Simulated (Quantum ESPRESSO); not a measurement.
## A self-consistent single point of BP (P1, 2 atoms in the cell) with Quantum ESPRESSO

Method: PBE, GBRV 1.5 ultrasoft (PBE) pseudopotentials (plane waves; Quantum ESPRESSO 7.5).

Input:

```fortran
&control
  calculation = 'scf'
  prefix = 'bp'
  outdir = './tmp'
  pseudo_dir = './'
  tprnfor = .true.
  tstress = .true.
/
&system
  ibrav = 0
  nat = 2
  ntyp = 2
  ecutwfc = 40
  ecutrho = 200
  occupations = 'smearing'
  smearing = 'gauss'
  degauss = 0.0036749
/
&electrons
  conv_thr = 1.0d-10
  mixing_beta = 0.4
/
ATOMIC_SPECIES
B     10.8100  b_pbe_v1.4.uspp.F.UPF
P     30.9738  p_pbe_v1.5.uspp.F.UPF
CELL_PARAMETERS angstrom
   0.0000000000     2.2660700000     2.2660700000
   2.2660700000     0.0000000000     2.2660700000
   2.2660700000     2.2660700000     0.0000000000
ATOMIC_POSITIONS crystal
B     0.0057040000   -0.0025030000   -0.0065840000
P     0.2442960000    0.2525030000    0.2565840000
K_POINTS automatic
10 10 10  0 0 0
```

Log, with long lists cut:

```
     G-vector sticks info
     --------------------
     sticks:   dense  smooth     PW     G-vecs:    dense   smooth      PW
     Sum         511     409    127                 7583     5329     965

     bravais-lattice index     =            0
     lattice parameter (alat)  =       6.0560  a.u.
     unit-cell volume          =     157.0531 (a.u.)^3
     number of atoms/cell      =            2
     number of atomic types    =            2
     number of electrons       =         8.00
     number of Kohn-Sham states=            8
     kinetic-energy cutoff     =      40.0000  Ry
     charge density cutoff     =     200.0000  Ry
     scf convergence threshold =      1.0E-10
     mixing beta               =       0.4000
     number of iterations used =            8  plain     mixing
     Exchange-correlation=  SLA  PW   PBX  PBC
                           (   1   4   3   4   0   0   0)

     crystal axes: (cart. coord. in units of alat)
               a(1) = (   0.000000   0.707107   0.707107 )
               a(2) = (   0.707107   0.000000   0.707107 )
               a(3) = (   0.707107   0.707107   0.000000 )

     reciprocal axes: (cart. coord. in units 2 pi/alat)
               b(1) = ( -0.707107  0.707107  0.707107 )
               b(2) = (  0.707107 -0.707107  0.707107 )
               b(3) = (  0.707107  0.707107 -0.707107 )

     ./b_pbe_v1.4.uspp.F.UPF
     Pseudo is Ultrasoft + core correction, Zval =  3.0
     Using radial grid of  781 points,  4 beta functions with:
     Q(r) pseudized with  8 coefficients,  rinner =    1.100   1.100   1.100

     ./p_pbe_v1.5.uspp.F.UPF
     Pseudo is Ultrasoft + core correction, Zval =  5.0
     Using radial grid of  903 points,  6 beta functions with:
     Q(r) pseudized with  8 coefficients,  rinner =    1.300   1.300   1.300
                                                       1.300   1.300

     atomic species   valence    mass     pseudopotential
     B                 3.00    10.81000     B ( 1.00)
     P                 5.00    30.97380     P ( 1.00)

     No symmetry found

   Cartesian axes

     site n.     atom                  positions (alat units)
         1        B      tau(   1) = (  -0.0064255  -0.0006223   0.0022634  )
         2        P      tau(   2) = (   0.3599789   0.3541756   0.3512899  )

     number of k points=   504  Gaussian smearing, width (Ry)=  0.0037

     Number of k-points >= 100: set verbosity='high' to print them.

     Dense  grid:     7583 G-vectors     FFT dimensions: (  27,  27,  27)

     Smooth grid:     5329 G-vectors     FFT dimensions: (  25,  25,  25)

     Initial potential from superposition of free atoms

     starting charge       7.9996, renormalised to       8.0000

     Self-consistent Calculation

     iteration #  1     ecut=    40.00 Ry     beta= 0.40
     Davidson diagonalization with overlap
     ethr =  1.00E-02,  avg # of iterations =  3.6

     total energy              =     -21.95895605 Ry
     estimated scf accuracy    <       0.16108055 Ry

     iteration #  2     ecut=    40.00 Ry     beta= 0.40
     Davidson diagonalization with overlap
     ethr =  2.01E-03,  avg # of iterations =  1.1

     total energy              =     -21.97137832 Ry
     estimated scf accuracy    <       0.01772281 Ry

     iteration #  3     ecut=    40.00 Ry     beta= 0.40
     Davidson diagonalization with overlap
     ethr =  2.22E-04,  avg # of iterations =  2.4

     total energy              =     -21.97169356 Ry
     estimated scf accuracy    <       0.00302541 Ry

   [... 6 blocks of this kind left out ...]

     iteration # 10     ecut=    40.00 Ry     beta= 0.40
     Davidson diagonalization with overlap
     ethr =  6.62E-12,  avg # of iterations =  2.0

     total energy              =     -21.97202080 Ry
     estimated scf accuracy    <          1.2E-10 Ry

     iteration # 11     ecut=    40.00 Ry     beta= 0.40
     Davidson diagonalization with overlap
     ethr =  1.53E-12,  avg # of iterations =  1.2

     End of self-consistent calculation

     Number of k-points >= 100: set verbosity='high' to print the bands.

     the Fermi energy is    10.2802 ev

!    total energy              =     -21.97202080 Ry
     estimated scf accuracy    <          3.8E-12 Ry
     smearing contrib. (-TS)   =      -0.00000000 Ry
     internal energy E=F+TS    =     -21.97202080 Ry

     The total energy is F=E-TS. E is the sum of the following terms:
     one-electron contribution =       6.77013005 Ry
     hartree contribution      =       1.26447767 Ry
     xc contribution           =      -8.99903054 Ry
     ewald contribution        =     -21.00759799 Ry

     convergence has been achieved in  11 iterations

     Forces acting on atoms (cartesian axes, Ry/au):

     atom    1 type  1   force =     0.03082028    0.00431082   -0.01121789
     atom    2 type  2   force =    -0.03082028   -0.00431082    0.01121789

     Total force =     0.046783     Total SCF correction =     0.000000

          total   stress  (Ry/bohr**3)                   (kbar)     P=       17.31
   0.00010919   0.00005301  -0.00002218           16.06        7.80       -3.26
   0.00005301   0.00012274  -0.00014449            7.80       18.06      -21.25
  -0.00002218  -0.00014449   0.00012115           -3.26      -21.25       17.82

   JOB DONE.
```

The run converged in 11 iterations.

The starting cell comes from a database of computed structures (which also holds hypothetical and non-ambient phases and stackings), without a prior relaxation at this level. Its atoms were displaced at random from the sites of space group no. 216.

Cost on one core of a shared machine: roughly 70 s.
